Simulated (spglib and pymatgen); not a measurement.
## Ca2MnWO6 in P2₁/c

Space group P2₁/c (No. 14); a = 5.5204 Å, b = 5.7384 Å, c = 9.6310 Å, α = 90.00°, β = 124.67°, γ = 90.00°

| atom | site | symmetry | x | y | z |
|---|---|---|---|---|---|
| Ca | 4e | 1 | 0.2679 | 0.0560 | 0.2535 |
| Mn | 2b | -1 | 0.5000 | 0.5000 | 0.5000 |
| W | 2c | -1 | 0.0000 | 0.0000 | 0.5000 |
| O | 4e | 1 | 0.2404 | 0.7824 | 0.0594 |
| O | 4e | 1 | 0.3360 | 0.3134 | 0.0486 |
| O | 4e | 1 | 0.1318 | 0.4604 | 0.2351 |

### Question
Do the factor-group analysis of the Γ-point phonons.

### Answer
Point group 2/m, 20 atoms in the primitive cell, 60 modes. Γ = 12Ag + 12Bg + 18Au + 18Bu. Acoustic: Au + 2Bu. IR active: 17Au + 16Bu. Raman active: 12Ag + 12Bg. Silent: none. (Labels as in phonopy's character tables, standard setting.)

### Question
Can this crystal be polar, piezoelectric or chiral, and how many independent tensor components has it?

### Answer
- Point group = 2/m
- Centre of inversion = yes
- Chiral (Sohncke) group = no
- Spontaneous polarisation = forbidden
- Dielectric tensor = 4 independent; non-zero ε11, ε22, ε33, ε13
- Piezoelectric tensor = all zero
- Elastic tensor = 13 independent; non-zero C11, C12, C13, C15, C22, C23, C25, C33, C35, C44, C46, C55, C66

(Cartesian frame: b along y, a along x; Voigt indices.)

Structure: Materials Project mp-19108, relaxed with DFT. Analysis: spglib and pymatgen, 0.01 Å.
